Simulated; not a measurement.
Input for the program: R-PBE/def2-TZVPPD on PH3 (SMILES P) with ghost functions, monomers drawn apart or pushed together. Files ending in .json are basis or fitting sets from the Basis Set Exchange.

Input for the program:
```yaml
crystal:
  periodic: [false, false, false]
  atoms:
    - {symbol: P, position_ang: [-0.02085188, -0.23213060, 0.45187496]}
    - {symbol: H, position_ang: [0.04990903, -0.33485488, -0.96146036]}
    - {symbol: H, position_ang: [-1.43401755, -0.15796608, 0.48059110]}
    - {symbol: H, position_ang: [0.15194675, 1.17264521, 0.46321090]}
basis:
  gaussian:
    orbitals: def2-TZVPPD.json
    ghost_atoms:
      - {symbol: C, position_ang: [0.60542684, -0.88742956, 6.97156360]}
      - {symbol: C, position_ang: [-0.31193386, 0.19775929, 6.66643766]}
      - {symbol: N, position_ang: [-1.03547913, 1.05386808, 6.41088129]}
      - {symbol: H, position_ang: [0.96698453, -1.32621518, 6.04107333]}
      - {symbol: H, position_ang: [1.45462845, -0.51283690, 7.54349834]}
      - {symbol: H, position_ang: [0.09846355, -1.65595371, 7.55545558]}
hamiltonian:
  xc: {name: PBE}
scf: {lower_state_search: off}
```

The log:

```
WARN dft: RAYON_NUM_THREADS=1 ignored (pool sized by the plan → 1); use --threads N
Functional definition: PBE
these checks for a lower state are left out or cut short: stability, starts, cluster_reference, orbital_swaps, neighbouring_geometries, increment
integrals: 0.14 GiB planned
1138 factors; their error is unknown
mean field: 1.04 GiB planned
mean field evaluation 1: about -9332.1504 eV, gradient 1.6e1 eV
mean field evaluation 2: about -9332.4388 eV, gradient 1.5e1 eV
mean field evaluation 4: about -9333.0856 eV, gradient 6.2e-1 eV
mean field evaluation 8: about -9333.0684 eV, gradient 6.4e-3 eV
mean field -9333.06840245 eV, -342.9839376091 hartree, gradient 7.4e-7 eV, S^2 0.000000; 0 other end points of the search recorded, 0 dependent functions left out
reference -9333.06843842 eV, -342.9839389311 hartree; 9, 9 occupied and 252, 252 virtual orbitals, 1138 factors
Total energy: -9333.06843842 eV, -342.9839389311 hartree
Checks for a lower state left out: stability, starts, cluster_reference, orbital_swaps, neighbouring_geometries, increment
```

The calculation finished and met its thresholds.

Cost: around 2.8 core-seconds (rough).
